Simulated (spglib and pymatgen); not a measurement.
Space group I4/mmm (No. 139); a = b = 3.4660 Å, c = 10.5464 Å, α = β = γ = 90.00°

| atom | site | symmetry | x | y | z |
|---|---|---|---|---|---|
| Lu | 2a | 4/mmm | 0.0000 | 0.0000 | 0.0000 |
| Ni | 4d | -4m2 | 0.0000 | 0.5000 | 0.2500 |
| B | 4e | 4mm | 0.0000 | 0.0000 | 0.3590 |
| C | 2b | 4/mmm | 0.0000 | 0.0000 | 0.5000 |

Task: Expand the sites to the full conventional cell.

Result: 12 atoms, in fractional coordinates:

| atom | x | y | z |
|---|---|---|---|
| Lu | 0.0000 | 0.0000 | 0.0000 |
| Lu | 0.5000 | 0.5000 | 0.5000 |
| Ni | 0.0000 | 0.5000 | 0.2500 |
| Ni | 0.0000 | 0.5000 | 0.7500 |
| Ni | 0.5000 | 0.0000 | 0.2500 |
| Ni | 0.5000 | 0.0000 | 0.7500 |
| B | 0.0000 | 0.0000 | 0.3590 |
| B | 0.0000 | 0.0000 | 0.6410 |
| B | 0.5000 | 0.5000 | 0.1410 |
| B | 0.5000 | 0.5000 | 0.8590 |
| C | 0.0000 | 0.0000 | 0.5000 |
| C | 0.5000 | 0.5000 | 0.0000 |

Structure: Materials Project mp-6544, relaxed with DFT. By spglib and pymatgen, symprec 0.01 Å.
